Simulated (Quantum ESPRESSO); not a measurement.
Field gradients of Rb3AsF6 from PBE PAW (JTH datasets; density from pw.x of a modified build of Quantum ESPRESSO, gradients reconstructed from it by a script), 22.5 Ha, k-mesh 4×4×4 through Γ:

```xyz
10
Lattice="0.0000 4.6463 4.6463 4.6463 0.0000 4.6463 4.6463 4.6463 0.0000" Properties=species:S:1:pos:R:3 pbc="T T T"
Rb     6.9694     6.9694     6.9694
Rb     2.3231     2.3231     2.3231
Rb     4.6463     4.6463     4.6463
As     0.0000     0.0000     0.0000
F      2.0466     4.6463     4.6463
F      7.2460     4.6463     4.6463
F      4.6463     2.0466     4.6463
F      4.6463     7.2460     4.6463
F      4.6463     4.6463     2.0466
F      4.6463     4.6463     7.2460
```
The geometry is a computed Materials Project entry, not a measured one. It is Rb3AsF6 in Fm-3m; whether this form has been observed was not checked. Stability against distortions was not tested. Forces on the atoms reach 0.13 eV/Å at this level.

Vzz is the sum of three terms, each taken along its main axis: the smooth valence density, the ions (nucleus and frozen core) with the augmentation charges of all other spheres, and the all-electron minus smooth density in the atom's own sphere. The split hangs on the datasets.  Cores are frozen. Against all-electron runs on small test molecules, this scheme's |Vzz| missed by −6 to +4 % (−29 % in KF) on F.

```csv
site,smooth valence density,ions and other spheres,own sphere,Vzz (a.u.)
"F (atoms 5, 6, 7, 8, 9, 10)",-0.200,0.324,?,?
```

### Question
Some entries are withheld; supply them.

### Answer

- F (atoms 5, 6, 7, 8, 9, 10), own sphere: 0.505
- F (atoms 5, 6, 7, 8, 9, 10), Vzz (a.u.): 0.628
